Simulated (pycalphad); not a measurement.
Source of the numbers: pycalphad with the COST 507 light-alloy database (1999); pressure 1 atm. No gas phase is included, though pure Mg would boil below 1377 °C. These are 1990s assessments: newer ones move some temperatures and phases.

Problem. How does the equilibrium phase assembly of Y-1.934Mg (wt.%) change on cooling from 1377 °C to 97 °C?

Solution. 
| T (°C) | phases above | phases below |
|---|---|---|
| 1346.7 | bcc + hcp | hcp |
| 555.8 | hcp | hcp + MGY_GAMMA |
Changes were sought between steps of 40 K, so a narrower field can be missed. At the top of the range, 1377 °C, the alloy is not yet fully liquid: it holds bcc + hcp.

Database names, with the compositions (at.%) that they take in these runs: MGY_GAMMA: Y 50 Mg 50.
